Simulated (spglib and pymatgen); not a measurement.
TiGeRh: one structure

The cell below is in an arbitrary setting: basis, origin, orientation and order of atoms are not standard.

```cif
data_Ge6Rh6Ti6
_chemical_formula_sum 'Ge6 Rh6 Ti6'
_space_group_name_H-M_alt 'P 1'
_space_group_IT_number 1
_cell_length_a 7.48715
_cell_length_b 7.13780
_cell_length_c 9.73651
_cell_angle_alpha 42.853
_cell_angle_beta 92.790
_cell_angle_gamma 118.468
loop_
_space_group_symop_operation_xyz
  'x, y, z'
loop_
_atom_site_label
_atom_site_type_symbol
_atom_site_fract_x
_atom_site_fract_y
_atom_site_fract_z
_atom_site_occupancy
Ge1 Ge 0.98153 0.40866 0.46837 1
Ge2 Ge 0.65357 0.06846 0.13235 1
Ge3 Ge 0.39051 0.56476 0.76064 1
Ge4 Ge 0.65357 0.58070 0.13235 1
Ge5 Ge 0.98153 0.89642 0.46837 1
Ge6 Ge 0.24459 0.91884 0.83360 1
Rh1 Rh 0.06497 0.16111 0.79508 1
Rh2 Rh 0.31755 0.47920 0.05972 1
Rh3 Rh 0.57013 0.57915 0.54250 1
Rh4 Rh 0.57013 0.16627 0.54250 1
Rh5 Rh 0.31755 0.97920 0.05972 1
Rh6 Rh 0.06497 0.57399 0.79508 1
Ti1 Ti 0.93071 0.90331 0.19219 1
Ti2 Ti 0.77307 0.71179 0.80489 1
Ti3 Ti 0.86203 0.30075 0.26041 1
Ti4 Ti 0.31935 0.90819 0.38163 1
Ti5 Ti 0.31575 0.40459 0.38343 1
Ti6 Ti 0.70439 0.17699 0.80535 1
```

Q: What is the symmetry of this crystal? Give space group, standard cell and sites.

A: Orthorhombic, point group mm2, Pearson symbol oI36; the primitive cell holds 18 atoms. Sites, in one of the equivalent choices of origin:

Space group Ima2 (No. 46); a = 7.138 Å, b = 11.377 Å, c = 6.622 Å, α = β = γ = 90.00°

```tsv
atom	site	symmetry	x	y	z
Ti	4b	m..	0.2500	0.7278	0.4849
Ti	4b	m..	0.7500	0.0009	0.3348
Ti	4b	m..	0.2500	0.3066	0.4510
Ge	4b	m..	0.2500	0.5365	0.2494
Ge	8c	1	0.0061	0.1680	0.2526
Rh	4a	..2	0.0000	0.0000	0.0120
Rh	8c	1	0.0436	0.3737	0.1211
```

Coordinates from mp-1208205 of the Materials Project (computed, not measured). Worked out with spglib and pymatgen to 0.01 Å.
